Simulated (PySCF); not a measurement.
Gas-phase reaction: BF₃.NH₃ + 4 H → H₂BNH₂ + 3 HF

Method: PySCF energies (xtb for GFN2) plus ideal-gas RRHO corrections (1 bar). † marks an energy on the PBE0/def2-TZVP geometry and frequencies; other levels use their own. MP2 freezes the core. 6-31G* has spherical d functions here. Open shells (unrestricted): H (multiplicity 2); the rest are closed-shell singlets. GFN2 has no spin-polarisation term. B3LYP is the form with VWN-RPA correlation. Adducts (BF₃.NH₃) have no counterpoise correction, and HF, PBE, BLYP, B3LYP and PBE0 lack dispersion. BF₃.NH₃, H₂BNH₂: computed as isolated molecules; such fragments, hydroxides, amides, oligomers or adducts are transient or little studied in the gas. MP2 isn't extrapolated to the basis-set limit.

```csv
level,"ΔH°(298 K), kJ"
B3LYP/def2-TZVP†,[?]
BLYP/def2-TZVP†,[?]
GFN2-xTB,[?]
HF/6-31G*,-178
HF/def2-TZVP†,-281
MP2/def2-SVP†,-351
MP2/def2-TZVPP†,-454
ωB97X-V/def2-TZVP†,[?]
```

Question: Fill in the missing entries.

Answer: 
- B3LYP/def2-TZVP†, ΔH°(298 K), kJ: -503
- BLYP/def2-TZVP†, ΔH°(298 K), kJ: -506
- GFN2-xTB, ΔH°(298 K), kJ: -651
- ωB97X-V/def2-TZVP†, ΔH°(298 K), kJ: -466
